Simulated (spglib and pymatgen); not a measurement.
Cs2PdCl4: tetragonal, a = 7.5092 Å, b = 7.5092 Å, c = 4.6735 Å, α = 90.00°, β = 90.00°, γ = 90.00°.

### Question
Give the spacings of the planes (2 -1 2) and (021) and the angle between them.

### Answer
d(2 -1 2) = 1.918 Å, d(021) = 2.927 Å, angle between normals 71.6°; both lie in the zone [-5 -2 4].

### Question
Compute d for (031) and (-1 2 0) and their interplanar angle.

### Answer
d(031) = 2.207 Å, d(-1 2 0) = 3.358 Å, angle between normals 38.0°; both lie in the zone [-2 -1 3].

### Question
Compute d for (3 -2 3) and (013) and their interplanar angle.

### Answer
d(3 -2 3) = 1.247 Å, d(013) = 1.525 Å, angle between normals 44.2°; both lie in the zone [-3 -3 1].

Coordinates from mp-1078085 of the Materials Project (computed, not measured). Worked out with spglib and pymatgen to 0.01 Å.
